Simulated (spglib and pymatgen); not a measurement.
Simulated powder pattern, Cu Kα1, λ = 1.54056 Å (kinematic, ideal powder, no thermal factors, no anomalous dispersion; the 14 strongest lines at most, above 1 %, up to 2θ = 90°):

```
2θ (°)  I/Imax (%)
------  ----------
13.22           45
26.69           85
32.86           65
35.51          100
42.78           18
47.16           32
53.02           24
55.01           25
60.26           15
60.40           42
63.80          9.4
68.91         10.0
78.47           11
79.86           13
```

Question: To which candidate does the pattern belong?
(A) HoBrO, P4/nmm, origin choice 1 (No. 129), a = b = 3.8067 Å, c = 8.7617 Å, α = β = γ = 90.00°
(B) HoClO, P4/nmm, origin choice 1 (No. 129), a = b = 3.8510 Å, c = 6.6922 Å, α = β = γ = 90.00°
(C) Ho2TeO2, I4/mmm (No. 139), a = b = 3.8938 Å, c = 12.3762 Å, α = β = γ = 90.00°
(D) Ho2BiO2, I4/mmm (No. 139), a = b = 3.8398 Å, c = 13.3948 Å, α = β = γ = 90.00°

Answer: B, HoClO, P4/nmm, origin choice 1 (No. 129), a = b = 3.8510 Å, c = 6.6922 Å, α = β = γ = 90.00°

Other candidates: Ho2BiO2, DFT-relaxed, Materials Project mp-1067937; Ho2TeO2, DFT-relaxed, Materials Project mp-1178173; HoBrO, DFT-relaxed, Materials Project mp-1178160.

The structure is the DFT-relaxed one (GGA, GGA+U or r2SCAN) of Materials Project entry mp-29731. Worked out with spglib and pymatgen to 0.01 Å.
